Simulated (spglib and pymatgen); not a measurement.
Space group P6₃mc (No. 186); a = b = 5.977 Å, c = 14.488 Å, α = β = 90.00°, γ = 120.00°

| atom | site | symmetry | x | y | z |
|---|---|---|---|---|---|
| Na | 2a | 3m. | 0.0000 | 0.0000 | 0.0000 |
| Ba | 2a | 3m. | 0.0000 | 0.0000 | 0.2496 |
| Ba | 2b | 3m. | 0.6667 | 0.3333 | 0.4124 |
| Ba | 2b | 3m. | 0.6667 | 0.3333 | 0.0893 |
| Ru | 2b | 3m. | 0.3333 | 0.6667 | 0.3390 |
| Ir | 2b | 3m. | 0.3333 | 0.6667 | 0.1650 |
| O | 6c | .m. | 0.1798 | 0.3596 | 0.4086 |
| O | 6c | .m. | 0.1802 | 0.3604 | 0.0911 |
| O | 6c | .m. | 0.0163 | 0.5081 | 0.2485 |

**Question.** Do the factor-group analysis of the Γ-point phonons.

**Answer.** Point group 6mm, 30 atoms in the primitive cell, 90 modes. Γ = 12A1 + 3A2 + 12B1 + 3B2 + 15E1 + 15E2. Acoustic: A1 + E1. IR active: 11A1 + 14E1. Raman active: 11A1 + 14E1 + 15E2. Silent: 3A2 + 12B1 + 3B2. (Labels as in phonopy's character tables, standard setting.)

**Question.** Can this crystal be polar, piezoelectric or chiral, and how many independent tensor components has it?

**Answer.** 
```
Property                                                                               Result
------------------------  -------------------------------------------------------------------
Point group                                                                               6mm
Centre of inversion                                                                        no
Chiral (Sohncke) group                                                                     no
Spontaneous polarisation                                                allowed, components z
Dielectric tensor                                       2 independent; non-zero ε11, ε22, ε33
Piezoelectric tensor                          3 independent; non-zero d15, d24, d31, d32, d33
Elastic tensor            5 independent; non-zero C11, C12, C13, C22, C23, C33, C44, C55, C66
```

(Cartesian frame: a along x, b in the xy plane; Voigt indices.)

The structure is the DFT-relaxed one (GGA, GGA+U or r2SCAN) of Materials Project entry mp-1228273. (spglib and pymatgen; tolerance 0.01 Å.)
